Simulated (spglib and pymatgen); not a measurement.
ErTlTe₂ in R-3m

Space group R-3m, hexagonal axes (No. 166); a = b = 4.414 Å, c = 24.485 Å, α = β = 90.00°, γ = 120.00°

```tsv
atom	site	symmetry	x	y	z
Er	3a	-3m	0.0000	0.0000	0.0000
Tl	3b	-3m	0.0000	0.0000	0.5000
Te	6c	3m	0.0000	0.0000	0.2631
```

Q: How many optical modes are there at Γ, of which symmetry, and which show in IR and Raman spectra?

A: Point group -3m, 4 atoms in the primitive cell, 12 modes. Γ = A1g + Eg + 3A2u + 3Eu. Acoustic: A2u + Eu. IR active: 2A2u + 2Eu. Raman active: A1g + Eg. Silent: none. (Labels as in phonopy's character tables, standard setting.)

Coordinates from mp-1007907 of the Materials Project (computed, not measured). Worked out with spglib and pymatgen to 0.01 Å.
